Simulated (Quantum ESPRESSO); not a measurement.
```
CELL_PARAMETERS angstrom
      0.00000     4.84296     4.84296
      4.84296     0.00000     4.84296
      4.84296     4.84296     0.00000
ATOMIC_POSITIONS crystal
  Cs 0.50000 0.50000 0.50000
  Rb 0.75000 0.75000 0.75000
  Rb 0.25000 0.25000 0.25000
  Sc 0.00000 0.00000 0.00000
  F  0.78970 0.21030 0.21030
  F  0.21030 0.78970 0.78970
  F  0.21030 0.78970 0.21030
  F  0.78970 0.21030 0.78970
  F  0.21030 0.21030 0.78970
  F  0.78970 0.78970 0.21030
```
The geometry is a computed Materials Project entry, not a measured one. It is CsRb2ScF6 in Fm-3m; whether this form has been observed was not checked. Stability against distortions was not tested. The run has no spin polarisation.

With PBE (a modified build of Quantum ESPRESSO; gradients by PAW reconstruction on its ground state; JTH PAW datasets, 22.5 Ha):

```csv
quantity,PBE
Vzz F (a.u.),0.133
```

Cores are frozen. Against all-electron runs on small test molecules, this scheme's |Vzz| missed by −6 to +4 % (−29 % in KF) on F.

What does the LDA, on its own JTH datasets and the same geometry, give?


```json
[
 {"quantity": "Vzz F (a.u.)", "LDA": "0.121", "LDA − PBE": "-0.012"}
]
```

As single numbers, gradients under 0.02 a.u. lie near what cutoff and mesh leave (some 0.003 a.u. in our sweeps).
